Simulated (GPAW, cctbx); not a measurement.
## Bonding in ScCo3C as X-rays see it

Aim: compute the bonding part of the density of ScCo3C, find which reflections carry it, and see how it biases an ordinary refinement.

The structure was built from the perovskite structure type, with a starting volume within about 10 % of a database entry's, and then relaxed; it need not be the stable form. All numbers below are calculated.

**1. Find the equilibrium geometry**

The density hangs on the geometry, so cell and atoms are relaxed first, with the symmetry held. The cutoff is set higher than for the density because stress converges slowly with plane waves.

Settings: GPAW 26.7.0, PBE, 670 eV, 5×5×5 k-points, Fermi–Dirac width 0.1 eV, spin-polarised, BFGS to 0.03 eV/Å.

```text
cell
1.0
     3.892100390    0.000000000    0.000000000
     0.000000000    3.892100390    0.000000000
     0.000000000    0.000000000    3.892100390
Sc C Co
1 1 3
Direct
0.000000000 0.000000000 0.000000000
0.500000000 0.500000000 0.500000000
0.000000000 0.500000000 0.500000000
0.500000000 0.000000000 0.500000000
0.500000000 0.500000000 0.000000000
```

```console
$ OMP_NUM_THREADS=1 mpirun -n 4 gpaw python run.py > gpaw.log
```

```text
BFGS:    0      -40.078324        0.822063
BFGS:    1      -40.105301        0.731731
BFGS:    2      -40.199964        0.063005
BFGS:    3      -40.200922        0.003648
cell  3.8155 3.8155 3.8155  90.00 90.00 90.00
volume 55.548 A^3, largest force 0.000 eV/A, largest stress 0.05 GPa
```

After 3 steps the volume has changed by -5.8 % and the energy by -0.123 eV; the largest stress left is 0.05 GPa. It took 42 s on 4 cores of Arm Neoverse V2 (shared host), peak memory 0.9 GiB.

Relaxed structure: Pm-3m (no. 221), a = 3.8155 Å, b = 3.8155 Å, c = 3.8155 Å, α = 90.00°, β = 90.00°, γ = 90.00°.

| atom | mult. | x | y | z |
| --- | --- | --- | --- | --- |
| Co1 | 3 | 0 | 1/2 | 1/2 |
| Sc1 | 1 | 0 | 0 | 0 |
| C1 | 1 | 1/2 | 1/2 | 1/2 |

**2. Density and charge transfer**

X-rays see the whole electron density, so the PAW density is rebuilt with its core regions. Subtracting spherical free atoms from the same code cancels the cores and leaves the deformation density Δρ, the part due to bonding.

Settings: PBE, 550 eV, 6×6×6 k-points, Fermi–Dirac width 0.1 eV, spin-polarised; primitive cell of 5 atoms.

```console
$ OMP_NUM_THREADS=1 mpirun -n 4 gpaw python run.py > gpaw.log
```

```text
|iter:   1|       0s |  -40.146642 | +0.58 |       |  +6.0133|
|iter:   2|       1s |  -39.848493 | -1.48 | -0.91 |  +5.8735|
|iter:   3|       2s |  -40.304876 | -0.90 | -0.95 |  +3.9000|
...
|iter:  15|      14s |  -40.049329c| -5.82 | -3.47 |  +0.0060|
|iter:  16|      14s |  -40.049317c| -6.56 | -3.96 |  +0.0009|
|iter:  17|      15s |  -40.049316c| -7.57c| -4.66c|  -0.0005|
```

```text
grid (42, 42, 42)  electrons 108.000  moved by bonding 0.743 e
deformation density beyond 0.5 A of the nuclei: max 0.408, min -0.128 e/A^3
atom        x       y       z   Voronoi charge  moment
Co1    0.0000  0.5000  0.5000     -0.022      -0.00
Co2    0.5000  0.0000  0.5000     -0.022      -0.00
Co3    0.5000  0.5000  0.0000     -0.022      -0.00
Sc4    0.0000  0.0000  0.0000      0.290       0.00
C 5    0.5000  0.5000  0.5000     -0.225      -0.00
mean inner potential of superposed free atoms 26.764 V
total magnetic moment -0.000 muB
```

Deformation density in a plane through the shortest contact of the Co atom at the origin, in 0.01 e/Å³ (clipped at ±99); x from -1.6 to 3.5 Å, y from 2.4 down to -2.4 Å:

```text
-10  -4   0   1   0   0   1   0  -2  -8  -7 -10  -5  -1   1   0
  .   4   0   0   0   0   0   0   2  -1   .   .   5   1   0   0
  .  -1   0   0   0   0   0   0  -1  -8   .   .  -2   0   0   0
 -4  -2   0   0   0   0   0   0  -1  -4  -2  -4  -3   0   1   0
  6   3   1  -2   0   1  -1  -1   2   4   7   6   3   1  -1  -1
  2   5   2  -7 -12   .  -9  -2   5   3   .   2   5   3  -6 -11
  .   7   4  -4   .   .   .   0   8   .   .   .   6   6  -3   .
  2   5   2  -7 -12   .  -9  -2   5   3   .   2   5   3  -6 -11
  6   3   1  -2   0   1  -1  -1   2   4   7   6   3   1  -1  -1
 -4  -2   0   0   0   0   0   0  -1  -4  -2  -4  -3   0   1   0
  .  -1   0   0   0   0   0   0  -1  -8   .   .  -2   0   0   0
  .   4   0   0   0   0   0   0   2  -1   .   .   5   1   0   0
-10  -4   0   1   0   0   1   0  -2  -8  -7 -10  -5  -1   1   0
```

Atoms in or within 0.15 Å of the plane: Co (0.0, 0.0), Co (1.9, 1.9), Co (1.9, -1.9), C (1.9, 0.0) Å. Dots mark points within about 0.45 Å of a nucleus; large values next to them are atomic features.

C gains most (-0.23 e) and Sc loses most (+0.29 e), as electronegativity suggests. Such charges fall far short of formal ones, since overlapping free atoms already put density on their neighbours. Along the shortest contact from the Co atom at the map's origin, Co–C at 1.91 Å, Δρ is +0.05 e/Å³ at the midpoint and highest, +0.08, 1.18 Å from Co (points within 0.5 Å of a nucleus left out): a modest build-up. At the midpoints of other shortest contacts it is +0.01 (Co–Co, 2.70 Å), 0.00 (Co–Sc, 2.70 Å) and -0.01 (Sc–C, 3.30 Å) e/Å³. Point values carry grid noise of about 0.01 e/Å³. The moments given at the start die out. The run needed 17 iterations, 23 s.

**3. From the density to structure factors**

The Fourier components of Δρ, added to those of the free atoms, give the static X-ray structure factors; the Mott–Bethe relation turns them into the Fourier components V of the potential that fast electrons feel.

```text
static structure factors of the conventional cell: F in electrons, V (Mott-Bethe) in volts
   h  k  l      d  |F| table  |F| free   |F| DFT   change   |V| free  |V| DFT  change %
   0  1  0  3.8155    10.949    10.936    11.225    0.289     1.278    0.931    -27.1
   0  1  1  2.6980     2.284     2.251     2.303    0.052     1.352    1.383      2.3
   1  1  1  2.2029    71.631    71.276    71.158   -0.118     9.900    9.948      0.5
   0  2  0  1.9077    73.121    72.772    72.828    0.056    10.580   10.563     -0.2
   0  2  1  1.7063     7.889     7.797     7.873    0.076     1.010    0.992     -1.8
   1  2  1  1.5577     2.777     2.680     2.550   -0.130     0.537    0.511     -4.8
   0  2  2  1.3490    59.447    59.321    59.281   -0.040     7.310    7.316      0.1
   1  2  2  1.2718     6.499     6.451     6.451    0.000     0.741    0.741     -0.0
   0  3  0  1.2718     6.499     6.451     6.129   -0.322     0.741    0.784      5.8
   0  3  1  1.2066     2.440     2.383     2.505    0.122     0.286    0.301      5.1
   1  3  1  1.1504    49.088    49.052    49.043   -0.009     5.127    5.128      0.0
   2  2  2  1.1014    50.945    50.945    50.885   -0.061     5.712    5.718      0.1
   0  3  2  1.0582     5.533     5.512     5.385   -0.126     0.600    0.611      1.9
   1  3  2  1.0197     1.924     1.899     1.962    0.063     0.163    0.168      3.3
```

The largest X-ray change is -0.32 e on 030, 5.0 % of |F|. For electrons V goes as (Z − F)/g², so a change of F counts against Z − F, which is small at low angle and wherever the atoms' terms cancel: |V| of 010 moves by -27.1 % (1.28 to 0.93 V) against +2.6 % in |F|. The last three rows still change by up to 0.13 e, so the effect has not died out in this range. The tabulated Hartree–Fock atoms differ from the free DFT atoms by up to 0.36 e, so the choice of reference atom matters too.

**4. How cheap can the run be?**

Cutoff and k-mesh: one is changed at a time, to find what the result needs.

```csv
run,ΔF 030 (e),ΔF 010 (e),ΔF 121 (e),q(C) (e),moved (e),time
550 eV 6×6×6,-0.322,+0.289,-0.130,-0.225,0.743,23 s
250 eV 6×6×6,-0.379,+0.269,-0.103,-0.175,0.782,10 s
350 eV 6×6×6,-0.326,+0.280,-0.126,-0.218,0.754,16 s
750 eV 6×6×6,-0.321,+0.289,-0.129,-0.225,0.742,29 s
550 eV 2×2×2,-0.351,+0.276,-0.131,-0.220,0.779,16 s
550 eV 3×3×3,-0.313,+0.292,-0.129,-0.224,0.732,10 s
```

Within 0.01 e of the base on all three: 550 eV 3×3×3, 350 eV 6×6×6 and 750 eV 6×6×6. The largest error, 0.057 e, comes with 250 eV 6×6×6. Times are from shared hosts.

**5. Refining ordinary atoms against data with bonding**

Routine crystallography fits spherical atoms. To see the bias, intensities are simulated from tabulated atoms plus the DFT change ΔF, so that bonding alone can misfit (2516 reflections of the full sphere, merged to the counts below, to 0.45 Å, 1 % proportional noise plus counting noise, assumed isotropic U as listed, Δρ smeared by the mean U) and refined with cctbx over different ranges.

| range | data | R1 | GooF | U Co1 (true 0.0079) | U Sc1 (true 0.0086) | U C1 (true 0.0119) | largest shift (Å) | Δρ max, min (e/Å³) |
| --- | --- | --- | --- | --- | --- | --- | --- | --- |
| all data | 91 | 0.0051 | 1.79 | 0.0079 | 0.0086 | 0.0120 | 0.0000 | 0.34, -0.30 |
| low resolution, d > 0.84 | 21 | 0.0050 | 2.95 | 0.0081 | 0.0086 | 0.0116 | 0.0000 | 0.15, -0.18 |
| high order, d < 0.75 | 65 | 0.0057 | 1.29 | 0.0078 | 0.0085 | 0.0120 | 0.0000 | 0.20, -0.17 |
| occupancies free, d > 0.7 | 32 | 0.0046 | 2.46 | 0.0080 | 0.0085 | 0.0124 | 0.0000 | 0.14, -0.25 |

With all data GooF is 1.79, so the misfit of spherical atoms stands above the noise; the top residual peak lies 0.48 Å from Co and 1.97 Å from C. No U is off by more than 3 s.u. at low resolution. Symmetry fixes every coordinate, so the shifts are zero by construction. With Co1 held at 1 and the scale free, the other occupancies refine to Sc1 0.996(0.004) and C1 1.027(0.018), within three s.u. of full.

**6. Answer**

Bonding moves 0.74 e in the primitive cell of ScCo3C and changes the structure factors of the conventional cell in the table above by at most 0.32 e (030, 5.0 %), and among reflections above 2 % of the strongest by up to 5.1 % (031). The shortest bond, Co–C, has Δρ = +0.05 e/Å³ at its midpoint. Within 0.01 e of the base on all three: 550 eV 3×3×3, 350 eV 6×6×6 and 750 eV 6×6×6. The largest error, 0.057 e, comes with 250 eV 6×6×6. With all data GooF is 1.79, so the misfit of spherical atoms stands above the noise. Limits: static density, frozen cores, no spin–orbit coupling.

[Outputs are excerpts: Python notices, other lines and further rows are left out; steps that failed or that the build refused (PBEsol, TPSS) are not shown.]

[Logs are printed without paths, hosts, clocks, repeated set-up lines and the standing remarks that a program may print on its own settings, such as how far it seeks lower states.]
